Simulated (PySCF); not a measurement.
Gas-phase reaction: 2 B + 3 F2 + 2 B2H6 ⇌ 6 BH2F

Computed with PySCF and rigid-rotor harmonic-oscillator thermochemistry at 1 bar. † marks an energy on the PBE0/def2-TZVP geometry and frequencies; other levels use their own. MP2 and CCSD(T) freeze the core. 6-31G* has spherical d functions here. Open shells (unrestricted): B (multiplicity 2); the rest are closed-shell singlets. Spin-orbit splitting is ignored; it lowers the true energy and changes the entropy of B. B3LYP is the form with VWN-RPA correlation. BH2F: computed as isolated molecules; such fragments, hydroxides, amides, oligomers or adducts are transient or little studied in the gas. MP2 isn't extrapolated to the basis-set limit. CCSD(T) isn't extrapolated to the basis-set limit.

| level | ΔH°(298 K), kJ |
|---|---|
| B3LYP/6-31G* | -3098 |
| BLYP/def2-TZVP† | -3015 |
| CCSD(T)/def2-TZVPP† | (withheld) |
| HF/6-31G* | -3234 |
| MP2/def2-SVP† | (withheld) |
| PBE/def2-TZVP† | (withheld) |
| PBE0/def2-SVP† | -3104 |
| r2SCAN/def2-TZVP† | (withheld) |
| LDA/def2-TZVP† | -3065 |
| ωB97M-V/def2-TZVP† | -3085 |

Question: Complete the blanks.

Answer: 
- CCSD(T)/def2-TZVPP†, ΔH°(298 K), kJ: -3040
- MP2/def2-SVP†, ΔH°(298 K), kJ: -3224
- PBE/def2-TZVP†, ΔH°(298 K), kJ: -2960
- r2SCAN/def2-TZVP†, ΔH°(298 K), kJ: -3049
